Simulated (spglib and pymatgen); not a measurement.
**Ta₃(BiS₃)₂ structure problem**

```yaml
crystal:
  lattice:
    - [5.75019, 0.00000, 0.00000]
    - [-2.87510, 4.97981, 0.00000]
    - [0.00000, 0.00000, 17.43847]
  atoms:
    - { symbol: Ta, position: [0.67364, 0.00000, 0.25000] }
    - { symbol: Ta, position: [0.32636, 0.00000, 0.75000] }
    - { symbol: Ta, position: [0.67364, 0.67364, 0.75000] }
    - { symbol: Ta, position: [0.32636, 0.32636, 0.25000] }
    - { symbol: Ta, position: [0.00000, 0.67364, 0.25000] }
    - { symbol: Ta, position: [0.00000, 0.32636, 0.75000] }
    - { symbol: Bi, position: [0.33333, 0.66667, 0.50000] }
    - { symbol: Bi, position: [0.66667, 0.33333, 0.50000] }
    - { symbol: Bi, position: [0.66667, 0.33333, 0.00000] }
    - { symbol: Bi, position: [0.33333, 0.66667, 0.00000] }
    - { symbol: S, position: [0.00000, 0.00000, 0.34136] }
    - { symbol: S, position: [0.00000, 0.00000, 0.65864] }
    - { symbol: S, position: [0.00000, 0.00000, 0.84136] }
    - { symbol: S, position: [0.00000, 0.00000, 0.15864] }
    - { symbol: S, position: [0.33333, 0.66667, 0.33805] }
    - { symbol: S, position: [0.66667, 0.33333, 0.66195] }
    - { symbol: S, position: [0.66667, 0.33333, 0.83805] }
    - { symbol: S, position: [0.33333, 0.66667, 0.16195] }
    - { symbol: S, position: [0.33333, 0.66667, 0.66195] }
    - { symbol: S, position: [0.66667, 0.33333, 0.33805] }
    - { symbol: S, position: [0.66667, 0.33333, 0.16195] }
    - { symbol: S, position: [0.33333, 0.66667, 0.83805] }
```

### Question
Give the reciprocal lattice vectors (with 2π) and the volume of the Brillouin zone.

### Answer
rows in 1/Å:
```
1.0927  0.6309  0.0000
0.0000  1.2617  0.0000
0.0000  0.0000  0.3603
```

Zone volume 0.4967 Å⁻³.

### Question
How many irreducible k-points remain of a Γ-centred 5×5×2 mesh, with time reversal?

### Answer
10 of 50.

Structure: Materials Project mp-554389, relaxed with DFT. By spglib and pymatgen, symprec 0.01 Å.
